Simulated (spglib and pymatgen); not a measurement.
**Ca(MnAl₂)₄: one structure**

A powder of Ca(MnAl₂)₄ is tetragonal.

Simulated powder pattern, Cu Kα, λ = 1.54184 Å (kinematic, ideal powder, no thermal factors, no anomalous dispersion; the 18 strongest lines at most, above 1 %, up to 2θ = 90°):

| 2θ (°) | I/Imax (%) |
|---|---|
| 20.25 | 85 |
| 28.79 | 18 |
| 35.25 | 24 |
| 40.43 | 100 |
| 40.99 | 45 |
| 41.17 | 84 |
| 45.62 | 93 |
| 46.30 | 45 |
| 59.07 | 28 |
| 59.63 | 15 |
| 66.37 | 10 |
| 67.55 | 8.6 |
| 73.02 | 10 |
| 74.53 | 25 |
| 74.91 | 15 |
| 78.18 | 17 |
| 87.43 | 17 |
| 88.88 | 18 |

Q: Index the lines and give the lattice centring and cell parameters.

A: Centring I, a = 8.770 Å, b = 8.770 Å, c = 5.183 Å, α = 90.00°, β = 90.00°, γ = 90.00°. Lines: 20.25° (200), 28.79° (220), 35.25° (301), 40.43° (202), 40.99° (321), 41.17° (400), 45.62° (222), 46.30° (420), 59.07° (422), 59.63° (440), 66.37° (323), 67.55° (620), 73.02° (004), 74.53° (602), 74.91° (631), 78.18° (622), 87.43° (404), 88.88° (642). The structure behind the pattern has space group I4/mmm (No. 139); the lines alone need not fix it.

Structure: Materials Project mp-10878, relaxed with DFT. Analysis: spglib and pymatgen, 0.01 Å.
